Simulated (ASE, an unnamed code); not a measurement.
One thermal frame of Ti, cell Ti64, brought to this temperature after a much hotter stage [in the CHGNet run: it was liquid; mean temperature 2106 K (target 2100 K); density 4.10 g/cm³, volume +10 % from the start crystal's; mean pressure 0.4 GPa against a target of 0], 2100 K, computed in the unnamed code (plane waves, PAW) at several levels on the same positions and k-sampling (one point, (1/4, 1/4, 1/4)); no spin polarisation or spin-orbit coupling.

The frame comes from MD with CHGNet (ASE). The base level is PBE (cutoff 420 eV), whose static pressure on this k-sampling is -1.8 GPa. On the run's last frame a denser k-mesh moved the forces by 0.018 eV/Å rms, the static pressure by 0.01 GPa and the free energy by 0 meV/atom, which is about how far such values are converged. CHGNet's forces on these frames are only 0.76 times the DFT ones, so the atoms are displaced more than DFT's own dynamics would at this temperature. That check is the base level's. Differences between levels on one k-sampling err less than the absolute values. Cutoffs of the other levels: 500 eV for r2SCAN, the files' default (420 eV for most) otherwise. Volume per atom 19.41 Å³.

```json
[
 {"level": "PBE", "static pressure less the base's (GPa)": "0", "rms force change from the base (eV/Å)": "0", "cost": "(base)"},
 {"level": "r2SCAN", "static pressure less the base's (GPa)": "___", "rms force change from the base (eV/Å)": "___", "cost": "roughly 7 core-minutes"}
]
```

Some entries are withheld; supply them.


- r2SCAN, static pressure less the base's (GPa): -1.4
- r2SCAN, rms force change from the base (eV/Å): 0.06

The unnamed code is a quantum-chemistry and plane-wave program.
